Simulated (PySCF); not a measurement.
Gas-phase reaction: 2 BH2Cl → BHCl2 + 3 H + B

Energies from PySCF (xtb for GFN2), thermal terms from the rigid-rotor harmonic-oscillator model, ideal gas at 1 bar. † marks an energy on the PBE0/def2-TZVP geometry and frequencies; other levels use their own. CCSD(T) freezes the core. Open shells (unrestricted): H (multiplicity 2), B (multiplicity 2, electronic degeneracy 6); the rest are closed-shell singlets. GFN2 has no spin-polarisation term. Spin-orbit splitting is ignored; it lowers the true energy and changes the entropy of B. BH2Cl: computed as isolated molecules; such fragments, hydroxides, amides, oligomers or adducts are transient or little studied in the gas. CCSD(T) isn't extrapolated to the basis-set limit; its ΔH°(298 K) is 1088.4 kJ in def2-SVP and 1113.8 kJ in def2-TZVPP. The harmonic model lacks anharmonicity and excited electronic states, which grow with temperature; levels with a mode under 35 cm⁻¹ are left out.

```
level               ΔE electronic, kJ  ΔH°(298 K), kJ  ΔS°(298 K), J/K  ΔG°(600 K), kJ
------------------  -----------------  --------------  ---------------  --------------
CCSD(T)/def2-SVP†                1144            1088              297             905
GFN2-xTB                         1623            1568              299            1383
PBE/def2-SVP                     1175            1121              297             937
PBE/def2-TZVP†                   1178            1122              297             938
PBE0/def2-SVP†                   1179            1123              297             939
ωB97X-V/def2-TZVP†               1193            1137              297             953
```
ΔH° is lowest at CCSD(T)/def2-SVP† and highest at GFN2-xTB. No reference value is set beside these.
